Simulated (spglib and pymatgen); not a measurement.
```cif
data_BiTl3
_chemical_formula_sum 'Tl3 Bi1'
_space_group_name_H-M_alt 'Pm-3m'
_space_group_IT_number 221
_space_group_name_Hall '-P 4 2 3'
_cell_length_a 4.98577
_cell_length_b 4.98577
_cell_length_c 4.98577
_cell_angle_alpha 90.000
_cell_angle_beta 90.000
_cell_angle_gamma 90.000
loop_
_atom_site_label
_atom_site_type_symbol
_atom_site_symmetry_multiplicity
_atom_site_Wyckoff_symbol
_atom_site_fract_x
_atom_site_fract_y
_atom_site_fract_z
_atom_site_occupancy
Tl1 Tl 3 c 0.00000 0.50000 0.50000 1
Bi1 Bi 1 a 0.00000 0.00000 0.00000 1
```

Q: Decompose the zone-centre vibrations into irreducible representations and say which are IR or Raman active.

A: Point group m-3m, 4 atoms in the primitive cell, 12 modes. Γ = 3T1u + T2u. Acoustic: T1u. IR active: 2T1u. Raman active: none. Silent: T2u. (Labels as in phonopy's character tables, standard setting.)

Q: Which tensor components does the point group allow?

A: 
| Item | Result |
|---|---|
| Point group | m-3m |
| Centre of inversion | yes |
| Chiral (Sohncke) group | no |
| Spontaneous polarisation | forbidden |
| Dielectric tensor | 1 independent; non-zero ε11, ε22, ε33 |
| Piezoelectric tensor | all zero |
| Elastic tensor | 3 independent; non-zero C11, C12, C13, C22, C23, C33, C44, C55, C66 |

(Cartesian frame: a along x, b in the xy plane; Voigt indices.)

The structure is the DFT-relaxed one (GGA, GGA+U or r2SCAN) of Materials Project entry mp-1187502. Analysis: spglib and pymatgen, 0.01 Å.
